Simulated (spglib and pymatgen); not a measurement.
Film: TiMnCr, Amm2 (No. 38), a = 7.5317 Å, b = 5.0023 Å, c = 8.7900 Å, α = β = γ = 90.00°.

Substrate: InP, F-43m (No. 216), a = b = c = 5.9039 Å, α = β = γ = 90.00°; face (111).

Find a small coincidence cell for low-index faces of TiMnCr on InP (111), and its misfit.

One answer among several that fit: lattice matching after Zur and McGill, cells up to 250 Å², about 3 % in length and 1 % in angle, strain as put on the film; geometry alone, chemistry at the interface ignored.

```
film face  film meshes  substrate meshes  area (Å²)  side 1 (Å)  side 2 (Å)  angle (°)  strain 1 (%)  strain 2 (%)
---------  -----------  ----------------  ---------  ----------  ----------  ---------  ------------  ------------
(100)                9                13      196.2       15.05       15.05       60.0          +0.3          -0.8
(010)             none                 –          –           –           –          –             –             –
(001)             none                 –          –           –           –          –             –             –
(110)             none                 –          –           –           –          –             –             –
```

InP: Structure: Materials Project mp-20351, relaxed with DFT.

Structure: Materials Project mp-1216946, relaxed with DFT. Analysis: spglib and pymatgen, 0.01 Å.
